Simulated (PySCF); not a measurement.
Gas-phase reaction: SnH3Cl + SnCl3 → 2 SnCl2 + 3 H

Computed with PySCF (xtb for GFN2) and rigid-rotor harmonic-oscillator thermochemistry at 1 bar. † marks an energy on the PBE0/def2-TZVP geometry and frequencies; other levels use their own. CCSD(T) freezes the core. Open shells (unrestricted): SnCl3 (multiplicity 2), H (multiplicity 2); the rest are closed-shell singlets. GFN2 has no spin-polarisation term. B3LYP is the form with VWN-RPA correlation. Sn: scalar-relativistic def2 core potential, no spin-orbit coupling. SnH3Cl, SnCl3: computed as isolated molecules; such fragments, hydroxides, amides, oligomers or adducts are transient or little studied in the gas. CCSD(T) isn't extrapolated to the basis-set limit. The harmonic model lacks anharmonicity and excited electronic states, which grow with temperature; levels with a mode under 35 cm⁻¹ are left out. Soft modes under 120 cm⁻¹ make the harmonic entropy rough for SnCl3, SnCl2.

ΔH° and ΔS° at 298 K: B3LYP/def2-TZVP† 486 kJ, 329 J/K; CCSD(T)/def2-SVP† 508 kJ, 329 J/K; GFN2-xTB 478 kJ, 318 J/K; HF/def2-TZVP† 396 kJ, 329 J/K; PBE/def2-SVP 470 kJ, 326 J/K.

Task: With the heat capacities included, give log10 K (1 bar) at 500, 600, 1000, 1200, 1600 K from B3LYP/def2-TZVP†, CCSD(T)/def2-SVP†, GFN2-xTB, HF/def2-TZVP†, PBE/def2-SVP.

Result: 
| T (K) | B3LYP/def2-TZVP† | CCSD(T)/def2-SVP† | GFN2-xTB | HF/def2-TZVP† | PBE/def2-SVP |
|---|---|---|---|---|---|
| 500 | -33.5 | -35.7 | -33.2 | -24.0 | -31.9 |
| 600 | -24.9 | -26.8 | -24.8 | -17.0 | -23.6 |
| 1000 | -7.7 | -8.8 | -7.9 | -2.9 | -7.0 |
| 1200 | -3.3 | -4.3 | -3.7 | 0.6 | -2.8 |
| 1600 | 2.0 | 1.3 | 1.6 | 5.0 | 2.4 |
